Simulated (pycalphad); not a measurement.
All values are pycalphad results on the COST 507 light-alloy database (1999) (1 atm), not direct measurements. The database dates from 1999; later assessments differ in places, in temperatures and in the compounds included. Amounts are mole fractions of atoms.

Task: Give the equilibrium state of Al-6.593Mn-8.03Mg (wt.%) at 530 K.

Result: 
```
T = 530.00 K, P = 101325 Pa, N = 1 mol of atoms
G = -21072 J/mol, H = 2063 J/mol, S = 43.65 J/(mol K)  (SER reference)
chemical potentials (J/mol): Al -17077, Mn -113864, Mg -25627
phase             fraction      x(Al)      x(Mn)      x(Mg)
FCC_A1              0.6251     0.9424   3.11e-06     0.0576
AL6MN               0.2324     0.8571     0.1429       none
ALMG_BETA           0.1426     0.6114       none     0.3886
```

Task: Give the equilibrium state of Al-6.593Mn-8.03Mg (wt.%) at 930 K.

Result: 
```
T = 930.00 K, P = 101325 Pa, N = 1 mol of atoms
G = -43134 J/mol, H = 21954 J/mol, S = 69.99 J/(mol K)  (SER reference)
chemical potentials (J/mol): Al -38650, Mn -111160, Mg -61375
phase             fraction      x(Al)      x(Mn)      x(Mg)
LIQUID              0.8037     0.8799     0.0064     0.1137
AL6MN               0.1963     0.8571     0.1429       none
```

Database names, with the compositions (at.%) that they take in these runs: AL6MN: Al 86 Mn 14; ALMG_BETA: Al 61 Mg 39. FCC_A1 is fcc. An entry "none" or "no" means that the model of the phase leaves that element out.
